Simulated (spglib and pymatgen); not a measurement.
Space group R-3m, hexagonal axes (No. 166); a = 3.431 Å, b = 3.431 Å, c = 18.572 Å, α = 90.00°, β = 90.00°, γ = 120.00°

| atom | site | symmetry | x | y | z |
|---|---|---|---|---|---|
| K | 3a | -3m | 0.0000 | 0.0000 | 0.0000 |
| Ho | 3b | -3m | 0.0000 | 0.0000 | 0.5000 |
| O | 6c | 3m | 0.0000 | 0.0000 | 0.2284 |

In the conventional cell, repeated periodically, the K atom at (0.0000, 0.0000, 0.0000) of the first cell is removed; no atom relaxes.

### Question
Give the symmetry of the changed crystal and its independent sites.

### Answer
Trigonal, point group -3m (order 12, from 12), Pearson symbol hP11. (No energy is implied.) Sites in one of the equivalent settings:

Space group P-3m1 (No. 164); a = b = 3.4312 Å, c = 18.5719 Å, α = β = 90.00°, γ = 120.00°

| atom | site | symmetry | x | y | z |
|---|---|---|---|---|---|
| Ho | 2d | 3m. | 0.3333 | 0.6667 | 0.1667 |
| O | 2d | 3m. | 0.6667 | 0.3333 | 0.1049 |
| O | 2c | 3m. | 0.0000 | 0.0000 | 0.2284 |
| K | 2d | 3m. | 0.6667 | 0.3333 | 0.3333 |
| Ho | 1b | -3m. | 0.0000 | 0.0000 | 0.5000 |
| O | 2d | 3m. | 0.3333 | 0.6667 | 0.4383 |

Structure: Materials Project mp-754883, relaxed with DFT. (spglib and pymatgen; tolerance 0.01 Å.)
